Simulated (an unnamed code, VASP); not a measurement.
# NiTeSe in two plane-wave programs, part 2 of 2

Aim: how closely do two programs agree when they are given the same cell, functional and k mesh? Of the first pair: The structure shown is the start of the unnamed-code relaxation below; VASP solves that cell, so the two are compared at the walk's first step.

VASP 6.6.1 and the unnamed code.

So far: The structure; the unnamed code: relaxation, RPBE.

## 3. VASP: single point, RPBE, start cell, pair 1

Level of this step: RPBE, zero-moment start; plane waves and PAW (Te, Se, Ni) (VASP).

The same cell, functional, mesh and smearing now go to VASP, with its own data sets.

Lines of VASP's logs that name or quote its potential files are left out.

INCAR

```
SYSTEM = NiTeSe
PREC = Accurate
ENCUT = 520
EDIFF = 1E-06
NELM = 200
ISMEAR = -1
SIGMA = 0.05
LREAL = .FALSE.
ALGO = Normal
GGA = RP
NBANDS = 18
ISPIN = 2
MAGMOM = 0 0 -0
LASPH = .TRUE.
LMAXMIX = 4
LORBIT = 11
LWAVE = .FALSE.
LCHARG = .FALSE.
ISIF = 2
LDIPOL = .TRUE.
IDIPOL = 3
DIPOL = 0.5 0.5 0.323
LVHAR = .TRUE.
GGA_COMPAT = .FALSE.
NELMDL = -8
```

POSCAR

```
NiTeSe
1.0
    3.7046290000      0.0000000000      0.0000000000
   -1.8523150000      3.2083030000      0.0000000000
    0.0000000000      0.0000000000     28.8824710000
Te Se Ni
1 1 1
Direct
    0.6666667947      0.3333332294      0.2788415160
    0.0000000000      0.0000000000      0.3668269242
    0.3333334753      0.6666667706      0.3228342201
```

KPOINTS

```
Automatic mesh
0
Gamma
7 7 1
0 0 0
```

PAW data sets: Te, Se and Ni (PBE family, release 64).

The run is started by

```bash
mpirun -np 1 vasp_std
```

Numbers of over 12 decimals in the logs are rounded to 6 here.

The program printed:

```text
[banner, memory and clock lines left out]
running    1 mpi-ranks, on    1 nodes
 distrk:  each k-point on    1 cores,    1 groups
 distr:  one band on    1 cores,    1 groups

 POSCAR found type information on POSCAR TeSeNi
 POSCAR found :  3 types and       3 ions
|                                                                             |
|               ----> ADVICE to this user running VASP <----                  |
|                                                                             |
|     You enforced a specific xc type in the INCAR file but a different       |
|     [... a line on the potential file left out ...]
|     I HOPE YOU KNOW WHAT YOU ARE DOING!                                     |
|                                                                             |

 LDA part: xc-table for (Slater+PW92), standard interpolation
 POSCAR, INCAR and KPOINTS ok, starting setup
 FFT: planning ... GRIDC
 FFT: planning ... GRID_SOFT
 FFT: planning ... GRID
 WAVECAR not read
 entering main loop
       N       E                     dE             d eps       ncg     rms          rms(c)
DAV:   1     0.141627228810E+03    0.14163E+03   -0.68867E+03   576   0.858E+02
DAV:   2     0.357757799158E+01   -0.13805E+03   -0.13201E+03   742   0.196E+02
DAV:   3    -0.124701547415E+02   -0.16048E+02   -0.15700E+02   678   0.688E+01
DAV:   4    -0.130361519018E+02   -0.56600E+00   -0.56482E+00   768   0.150E+01
DAV:   5    -0.130514376946E+02   -0.15286E-01   -0.15285E-01   916   0.217E+00
DAV:   6    -0.130515305654E+02   -0.92871E-04   -0.92870E-04   804   0.157E-01
DAV:   7    -0.130515349148E+02   -0.43494E-05   -0.43489E-05   896   0.302E-02
DAV:   8    -0.130515349477E+02   -0.32943E-07   -0.33151E-07   672   0.289E-03    0.148E+01
DAV:   9    -0.192776237614E+02   -0.62261E+01   -0.57261E+01   620   0.140E+02    0.282E+01
DAV:  10    -0.130254817053E+02    0.62521E+01   -0.83651E+00   736   0.563E+01    0.117E+01
DAV:  11    -0.117185971864E+02    0.13069E+01   -0.84263E+00   824   0.635E+01    0.668E+00
DAV:  12    -0.114696735164E+02    0.24892E+00   -0.19427E+00   708   0.208E+01    0.165E+00
DAV:  13    -0.114807361914E+02   -0.11063E-01   -0.11871E-01   840   0.326E+00    0.134E+00
DAV:  14    -0.114746534142E+02    0.60828E-02   -0.28996E-02   704   0.273E+00    0.636E-01
[...]
DAV:  23    -0.114728068253E+02   -0.40673E-04   -0.67849E-06   648   0.119E-02    0.563E-03
DAV:  24    -0.114728200019E+02   -0.13177E-04   -0.13141E-06   580   0.468E-03    0.411E-03
DAV:  25    -0.114728242952E+02   -0.42932E-05   -0.27752E-07   572   0.323E-03    0.992E-04
DAV:  26    -0.114728267445E+02   -0.24493E-05   -0.39334E-08   596   0.135E-03    0.609E-04
DAV:  27    -0.114728336492E+02   -0.69047E-05   -0.13179E-07   556   0.175E-03    0.327E-04
DAV:  28    -0.114728364787E+02   -0.28295E-05   -0.10536E-07   578   0.937E-04    0.327E-04
DAV:  29    -0.114728377884E+02   -0.13098E-05   -0.35615E-08   612   0.130E-03    0.259E-04
DAV:  30    -0.114728382983E+02   -0.50987E-06   -0.24295E-08   608   0.104E-03
   1 F= -.11472838E+02 E0= -.11469641E+02  d E =-.639381E-02  mag=     0.0000
```

Parts of OUTCAR (step 3):

```text
ion  position               nearest neighbor table
   1  0.667  0.333  0.279-   3 2.49   3 2.49   3 2.49
   2  0.000  0.000  0.367-   3 2.49   3 2.49   3 2.49
   3  0.333  0.667  0.323-   2 2.49   1 2.49   1 2.49   2 2.49   2 2.49   1 2.49

  LATTYP: Found a hexagonal cell.
 ALAT       =     3.7046290000
 C/A-ratio  =     7.7963194155

 Subroutine GETGRP returns: Found  6 space group operations
 (whereof  6 operations were pure point group operations)

The static configuration has the point symmetry C_3v.

 Found      8 irreducible k-points:

   k-points           NKPTS =      8   k-points in BZ     NKDIM =      8   number of bands    NBANDS=     18

   dimension x,y,z NGX =    28 NGY =   28 NGZ =  216
   dimension x,y,z NGXF=    56 NGYF=   56 NGZF=  432

   ENCUT  =  520.0 eV  38.22 Ry    6.18 a.u.   6.89  6.89 53.70*2*pi/ulx,y,z

   NELECT =      22.0000    total number of electrons

 k-points in reciprocal lattice and weights: Automatic mesh
   0.00000000  0.00000000  0.00000000       0.020
   0.14285714 -0.00000000  0.00000000       0.122
   0.28571429 -0.00000000  0.00000000       0.122
   0.42857143  0.00000000  0.00000000       0.122
   0.14285714  0.14285714  0.00000000       0.122
   0.28571429  0.14285714  0.00000000       0.245
   0.42857143  0.14285714  0.00000000       0.122
   0.28571429  0.28571429  0.00000000       0.122

 dipolmoment           0.000000      0.000000      0.047658 electrons x Angstroem

 average (electrostatic) potential at core
       1 -97.6842       2 -61.2442       3 -94.7845

 E-fermi :  -2.5094

 spin component 1
 k-point     1 :       0.0000    0.0000    0.0000
  band No.  band energies     occupation
    ...
      7      -4.9931      1.00000
      8      -4.2362      1.00000
      9      -3.2520      1.00000
     10      -2.5597      0.73228
     11      -2.5597      0.73227
     12      -0.9609      0.00000
     13      -0.9609      0.00000
     14       1.0158      0.00000
     15       1.8849      0.00000
     16       1.9596      0.00000
    ...

 k-point     2 :       0.1429   -0.0000    0.0000
  band No.  band energies     occupation
    ...
      7      -5.0878      1.00000
      8      -4.4393      1.00000
      9      -3.4656      1.00000
     10      -2.9460      0.99984
     11      -2.9336      0.99979
     12      -1.9547      0.00002
     13      -1.0524      0.00000
     14       1.3760      0.00000
     15       2.1791      0.00000
     16       2.2716      0.00000
    ...

 k-point     3 :       0.2857   -0.0000    0.0000
  band No.  band energies     occupation
    ...
      7      -5.2343      1.00000
      8      -4.7316      1.00000
      9      -4.2157      1.00000
     10      -3.7665      1.00000
     11      -3.4230      1.00000
     12      -2.1824      0.00144
     13      -1.1712      0.00000
     14       1.7356      0.00000
     15       2.1997      0.00000
     16       2.8818      0.00000
    ...

 k-point     4 :       0.4286    0.0000    0.0000
  band No.  band energies     occupation
    ...
      7      -5.1105      1.00000
      8      -4.8008      1.00000
      9      -4.6749      1.00000
     10      -4.5516      1.00000
     11      -4.1793      1.00000
     12      -1.7819      0.00000
     13      -1.2316      0.00000
     14       1.1371      0.00000
     15       2.8341      0.00000
     16       3.3984      0.00000
    ...

 k-point     5 :       0.1429    0.1429    0.0000
  band No.  band energies     occupation
    ...
      7      -5.3957      1.00000
      8      -4.6957      1.00000
      9      -3.9623      1.00000
     10      -3.8334      1.00000
     11      -2.8680      0.99923
     12      -1.9901      0.00003
     13      -1.7872      0.00000
     14       1.9130      0.00000
     15       2.6702      0.00000
     16       2.8514      0.00000
    ...

 k-point     6 :       0.2857    0.1429    0.0000
  band No.  band energies     occupation
    ...
      7      -5.6165      1.00000
      8      -4.7662      1.00000
      9      -4.5886      1.00000
     10      -4.3683      1.00000
     11      -3.6439      1.00000
     12      -2.1375      0.00059
     13      -1.6086      0.00000
     14       2.1911      0.00000
     15       2.9754      0.00000
     16       3.5977      0.00000
    ...

  Total        1.0515313      1.0515314      0.6900316     -0.0000002      0.0000000      0.0000000
  in kB        4.9077037      4.9077042      3.2205133     -0.0000008      0.0000000      0.0000000
  external PRESSURE =       4.3453071 kB  Pullay stress =       0.0000000 kB

  energy-cutoff  :      520.00
  volume of cell :      343.28
      direct lattice vectors                 reciprocal lattice vectors
     3.704629000  0.000000000  0.000000000     0.269932563  0.155845671  0.000000000
    -1.852315000  3.208303000  0.000000000     0.000000000  0.311691259  0.000000000
     0.000000000  0.000000000 28.882471000     0.000000000  0.000000000  0.034623076

 POSITION                                       TOTAL-FORCE (eV/Angst)
 -----------------------------------------------------------------------------------
      1.85232      1.06943      8.05363         0.000000     -0.000000     -0.788329
      0.00000      0.00000     10.59487        -0.000000      0.000000     -0.243529
      0.00000      2.13887      9.32425        -0.000000      0.000000      1.031858
 -----------------------------------------------------------------------------------
    total drift:                               -0.000176      0.000048      0.000145

  FREE ENERGIE OF THE ION-ELECTRON SYSTEM (eV)
  ---------------------------------------------------
  free  energy   TOTEN  =       -11.4728382983 eV

  energy  without entropy=      -11.4664444919  energy(sigma->0) =      -11.46964140

 vacuum level on the upper side and lower side of the slab         2.477         1.751

 total charge
# of ion       s       p       d       tot
------------------------------------------
    1        1.390   1.917   0.061   3.369
    2        1.483   2.223   0.037   3.743
    3        0.446   0.548   8.331   9.326
--------------------------------------------------
tot          3.319   4.689   8.430  16.438

 magnetization (x)
# of ion       s       p       d       tot
------------------------------------------
    1        0.000   0.000   0.000   0.000
    2        0.000  -0.000   0.000  -0.000
    3        0.000   0.000  -0.000  -0.000
--------------------------------------------------
tot          0.000   0.000  -0.000   0.000

[... 5 further parts left out ...]
```

This run allows spin, but its moments start at zero, where symmetry between the spins tends to hold them, although Ni can carry a moment.

## 4. Side by side

Known differences besides the potentials themselves: the unnamed code cuts the interaction across the vacuum, VASP repeats the sheet with a dipole correction (LDIPOL); the data sets hold 50 valence electrons in the unnamed code (on its default PAW (the set named soft_2) files) and 22 in VASP; the cutoff is 420 eV in the unnamed code and 520 eV in VASP; the unnamed code makes its cores anew for this functional, VASP keeps those of its PBE data sets. Total energies have different zeros and are not compared.

Forces (eV/Å; atoms numbered as in POSCAR):

| atom | unnamed code x, y, z | VASP x, y, z |
| --- | --- | --- |
| Te1 | 0.000, 0.000, -0.797 | 0.000, 0.000, -0.788 |
| Se2 | 0.000, 0.000, -0.246 | 0.000, 0.000, -0.244 |
| Ni3 | 0.000, 0.000, 1.042 | 0.000, 0.000, 1.032 |

The forces differ by 4.6 meV/Å r.m.s., which is 1.0 % of the r.m.s. force of 0.440 eV/Å (both taken over all components). Moments aren't recorded for both runs of this pair, so they may hold unlike magnetic states. Where the cell holds vacuum, a pressure given here is an average over it and none of the material.

## 5. The unnamed code: relaxation, RPBE

This run makes the geometry at which the two programs are then compared.

The structure compared here is the end of the unnamed-code relaxation.

This is the run of step 2 again, met here at its other cell.

## 6. VASP: single point, RPBE, relaxed cell, pair 2

The same cell, functional, mesh and smearing now go to VASP, with its own data sets.

INCAR is that of step 3.

POSCAR

```
NiTeSe
1.0
    3.7097947128      0.0000000000      0.0000000000
   -1.8548973564      3.2127764641      0.0000000000
    0.0000000000      0.0000000000     28.8824711413
Te Se Ni
1 1 1
Direct
    0.6666666667      0.3333333333      0.2766165035
    0.0000000000      0.0000000000      0.3667819060
    0.3333333333      0.6666666667      0.3251042460
```

KPOINTS is that of step 3.

The run is started by

```bash
mpirun -np 1 vasp_std
```

The program printed:

```text
[banner, memory and clock lines left out]
running    1 mpi-ranks, on    1 nodes
[...]
[... a notice as in an earlier step ...]

 LDA part: xc-table for (Slater+PW92), standard interpolation
 POSCAR, INCAR and KPOINTS ok, starting setup
[...]
entering main loop
       N       E                     dE             d eps       ncg     rms          rms(c)
DAV:   1     0.140859900264E+03    0.14086E+03   -0.68004E+03   576   0.855E+02
DAV:   2     0.311535547905E+01   -0.13774E+03   -0.13187E+03   788   0.195E+02
DAV:   3    -0.126084245457E+02   -0.15724E+02   -0.15385E+02   698   0.672E+01
DAV:   4    -0.131461607078E+02   -0.53774E+00   -0.53709E+00   836   0.146E+01
[...]
DAV:  27    -0.115312598812E+02   -0.26810E-05   -0.39945E-08   596   0.144E-03    0.706E-04
DAV:  28    -0.115312630459E+02   -0.31646E-05   -0.10949E-07   568   0.117E-03    0.546E-04
DAV:  29    -0.115312635758E+02   -0.52995E-06   -0.16915E-08   612   0.798E-04
   1 F= -.11531264E+02 E0= -.11526381E+02  d E =-.976490E-02  mag=     0.0000
```

From OUTCAR (step 6):

```text
  Total       -0.0161309     -0.0161309      0.0030295      0.0000000      0.0000000      0.0000000
  in kB       -0.0750767     -0.0750767      0.0141000      0.0000000      0.0000000      0.0000000
  external PRESSURE =      -0.0453511 kB  Pullay stress =       0.0000000 kB

 POSITION                                       TOTAL-FORCE (eV/Angst)
 -----------------------------------------------------------------------------------
      1.85490      1.07093      7.98937         0.000000      0.000000     -0.003792
      0.00000      0.00000     10.59357         0.000000     -0.000000     -0.000098
     -0.00000      2.14185      9.38981        -0.000000     -0.000000      0.003890
 -----------------------------------------------------------------------------------
    total drift:                               -0.000002      0.000001      0.000363

  FREE ENERGIE OF THE ION-ELECTRON SYSTEM (eV)
  ---------------------------------------------------
  free  energy   TOTEN  =       -11.5312635758 eV

  energy  without entropy=      -11.5214986804  energy(sigma->0) =      -11.52638113

 magnetization (x)
# of ion       s       p       d       tot
------------------------------------------
    1       -0.000   0.000   0.000   0.000
    2       -0.000  -0.000   0.000  -0.000
    3       -0.000   0.000  -0.000  -0.000
--------------------------------------------------
tot         -0.000  -0.000  -0.000  -0.000

[... 1 part as in an earlier step ...]

[... 2 further parts left out ...]
[key lines of the parts left out:]
E-fermi :  -2.5820
```

## 7. Differences

What differs besides the data sets and the points named for the pairs above, as far as they apply: the data sets hold 50 valence electrons in the unnamed code (on its default PAW (the set named soft_2) files) and 22 in VASP. Total energies have different zeros and are not compared.

The largest component of a force difference here is 3 meV/Å. Where the cell holds vacuum, a pressure given here is an average over it and none of the material.

## 8. Outcome

- r.m.s. force difference (single point, RPBE, start cell, pair 1): 1.0 % of the r.m.s. force
- r.m.s. force difference (single point, RPBE, relaxed cell, pair 2): 1.3 meV/Å

The r.m.s. force difference is 1.0 % of the r.m.s. force (single point, RPBE, start cell, pair 1), within the 3 % picked in this series as the mark of a large difference. The data sets hold unlike numbers of valence electrons (50 in the unnamed code and 22 in VASP), so part of the differences may come from the potentials. Such differences can come from data sets, numerical settings and the points named under the comparisons, not from the functional's error against experiment.

[Lines on the potential files, build, host, timing and source positions are cut from VASP's logs without a mark.]

[Logs are printed without paths, hosts, clocks, repeated set-up lines and the standing remarks that a program may print on its own settings, such as how far it seeks lower states.]

[Hosts, paths, dates, database ids (printed as entryN), source tags and the programs' standing remarks are cut or masked in the printed files.]

[VASP runs that did not converge can be left out without a line of their own.]
